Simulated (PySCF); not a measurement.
Gas-phase reaction: AlCH3 + C2H6 = Al(CH3)3

Method: PySCF energies plus ideal-gas RRHO corrections (1 bar). † marks an energy on the PBE0/def2-TZVP geometry and frequencies; other levels use their own. CCSD(T) freezes the core. 6-31G* has spherical d functions here. All species are closed-shell singlets. B3LYP is the form with VWN-RPA correlation. Methyl groups turn as free rotors in Al(CH3)3. AlCH3: computed as isolated molecules; such fragments, hydroxides, amides, oligomers or adducts are transient or little studied in the gas. CCSD(T) isn't extrapolated to the basis-set limit. The harmonic model lacks anharmonicity and excited electronic states, which grow with temperature; levels with a mode under 35 cm⁻¹ are left out. Internal rotation in C2H6 is treated as a harmonic vibration of one conformer, which makes the entropy rough.

ΔH° and ΔS° at 298 K: B3LYP/6-31G* -125 kJ, -120 J/K; BLYP/def2-TZVP† -133 kJ, -120 J/K; CCSD(T)/def2-SVP† -125 kJ, -120 J/K.

**Question.** With the heat capacities included, give log10 K (1 bar) at 600, 800, 1200, 2000, 2500 K from B3LYP/6-31G*, BLYP/def2-TZVP†, CCSD(T)/def2-SVP†.

**Answer.** 
```tsv
T (K)	B3LYP/6-31G*	BLYP/def2-TZVP†	CCSD(T)/def2-SVP†
600	4.7	5.4	4.7
800	2.1	2.6	2.1
1200	-0.5	-0.1	-0.4
2000	-2.5	-2.2	-2.4
2500	-3.0	-2.8	-3.0
```
